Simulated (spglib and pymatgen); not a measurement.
## Ho(AlCu)6 in Immm

Space group Immm (No. 71); a = 4.9739 Å, b = 8.5305 Å, c = 8.6777 Å, α = 90.00°, β = 90.00°, γ = 90.00°

```json
[
 {"atom": "Ho", "site": "2a", "symmetry": "mmm", "x": "0.0000", "y": "0.0000", "z": "0.0000"},
 {"atom": "Al", "site": "4i", "symmetry": "mm2", "x": "0.0000", "y": "0.0000", "z": "0.3489"},
 {"atom": "Al", "site": "4g", "symmetry": "m2m", "x": "0.0000", "y": "0.3459", "z": "0.0000"},
 {"atom": "Al", "site": "4j", "symmetry": "mm2", "x": "0.5000", "y": "0.0000", "z": "0.2017"},
 {"atom": "Cu", "site": "8k", "symmetry": "-1", "x": "0.2500", "y": "0.2500", "z": "0.2500"},
 {"atom": "Cu", "site": "4h", "symmetry": "m2m", "x": "0.5000", "y": "0.2303", "z": "0.0000"}
]
```

In the conventional cell, repeated periodically, the Cu atom at (0.5000, 0.2303, 0.0000) of the first cell is replaced by Sc; no atom relaxes.

Problem. Give the symmetry of the changed crystal and its independent sites.

Solution. Orthorhombic, point group mm2 (order 4, from 8), Pearson symbol oP26. Sites in one of the equivalent settings:

Space group Pmm2 (No. 25); a = 4.9739 Å, b = 8.6777 Å, c = 8.5305 Å, α = β = γ = 90.00°

| atom | site | symmetry | x | y | z |
|---|---|---|---|---|---|
| Ho | 1a | mm2 | 0.0000 | 0.0000 | 0.0000 |
| Al | 2g | m.. | 0.0000 | 0.3489 | 0.0000 |
| Al | 1d | mm2 | 0.5000 | 0.5000 | 0.8459 |
| Al | 1d | mm2 | 0.5000 | 0.5000 | 0.1541 |
| Al | 2h | m.. | 0.5000 | 0.2017 | 0.0000 |
| Cu | 4i | 1 | 0.7500 | 0.7500 | 0.7500 |
| Cu | 4i | 1 | 0.2500 | 0.2500 | 0.2500 |
| Cu | 1b | mm2 | 0.0000 | 0.5000 | 0.2697 |
| Cu | 1b | mm2 | 0.0000 | 0.5000 | 0.7303 |
| Ho | 1d | mm2 | 0.5000 | 0.5000 | 0.5000 |
| Al | 2h | m.. | 0.5000 | 0.1511 | 0.5000 |
| Al | 1a | mm2 | 0.0000 | 0.0000 | 0.3459 |
| Al | 1a | mm2 | 0.0000 | 0.0000 | 0.6541 |
| Al | 2g | m.. | 0.0000 | 0.2983 | 0.5000 |
| Sc | 1c | mm2 | 0.5000 | 0.0000 | 0.7697 |
| Cu | 1c | mm2 | 0.5000 | 0.0000 | 0.2303 |

The structure is the DFT-relaxed one (GGA, GGA+U or r2SCAN) of Materials Project entry mp-1224046. (spglib and pymatgen; tolerance 0.01 Å.)
